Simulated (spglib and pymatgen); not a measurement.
NaCO₃: a form to analyse

```yaml
crystal:
  lattice:
    - [2.52262, 1.45644, 5.61578]
    - [-2.52262, 1.45644, 5.61578]
    - [0.00000, -2.91287, 5.61578]
  atoms:
    - { symbol: Na, position: [0.50000, 0.50000, 0.50000] }
    - { symbol: Na, position: [0.00000, 0.00000, 0.00000] }
    - { symbol: C, position: [0.75000, 0.75000, 0.75000] }
    - { symbol: C, position: [0.25000, 0.25000, 0.25000] }
    - { symbol: O, position: [0.00198, 0.49802, 0.75000] }
    - { symbol: O, position: [0.99802, 0.50198, 0.25000] }
    - { symbol: O, position: [0.75000, 0.00198, 0.49802] }
    - { symbol: O, position: [0.25000, 0.99802, 0.50198] }
    - { symbol: O, position: [0.49802, 0.75000, 0.00198] }
    - { symbol: O, position: [0.50198, 0.25000, 0.99802] }
```

**Question.** Give it as an XYZ file.

**Answer.** 
```xyz
10
Lattice="2.5226 1.4564 5.6158 -2.5226 1.4564 5.6158 0.0000 -2.9129 5.6158" Properties=species:S:1:pos:R:3 pbc="T T T"
Na     0.0000     0.0000     8.4237
Na     2.5226    -1.4564    11.2316
C      0.0000     0.0000    12.6355
C      0.0000     0.0000     4.2118
O     -1.2513    -1.4564     7.0197
O      1.2513     1.4564     9.8276
O      1.8870    -0.3555     7.0197
O     -1.8870     0.3555     9.8276
O     -0.6356     1.8119     7.0197
O      0.6356    -1.8119     9.8276
```

The structure is the DFT-relaxed one (GGA, GGA+U or r2SCAN) of Materials Project entry mp-1120755. Analysis: spglib and pymatgen, 0.01 Å.
